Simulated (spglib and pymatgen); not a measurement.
Simulated powder pattern, Co Kα, λ = 1.79026 Å (kinematic, ideal powder, no thermal factors, no anomalous dispersion; the 14 strongest lines at most, above 1 %, up to 2θ = 90°):

```
2θ (°)  I/Imax (%)
------  ----------
28.10           45
28.38          100
30.27           50
34.22           86
35.97           35
36.37           42
39.17           28
41.73           35
41.84           53
42.10           33
42.72           42
46.01           41
51.38           34
52.20           53
```

Problem. Which structure gives this pattern?
(A) Lu2PbSe4, Pnma (No. 62), a = 12.6117 Å, b = 4.0691 Å, c = 14.7489 Å, α = β = γ = 90.00°
(B) Eu(LuSe2)2, Pnma (No. 62), a = 12.3725 Å, b = 4.0420 Å, c = 14.6154 Å, α = β = γ = 90.00°
(C) PbSeO4, P2₁/c (No. 14), a = 6.9776 Å, b = 7.4337 Å, c = 8.7850 Å, α = γ = 90.00°, β = 127.29°
(D) Ni3(PbSe)2, R-3m, hexagonal axes (No. 166), a = b = 5.7127 Å, c = 14.5304 Å, α = β = 90.00°, γ = 120.00°

Solution. A, Lu2PbSe4, Pnma (No. 62), a = 12.6117 Å, b = 4.0691 Å, c = 14.7489 Å, α = β = γ = 90.00°

Other candidates: Ni3(PbSe)2, DFT-relaxed, Materials Project mp-19747; Eu(LuSe2)2, DFT-relaxed, Materials Project mp-645692; PbSeO4, DFT-relaxed, Materials Project mp-22342.

Structure: Materials Project mp-1192914, relaxed with DFT. By spglib and pymatgen, symprec 0.01 Å.
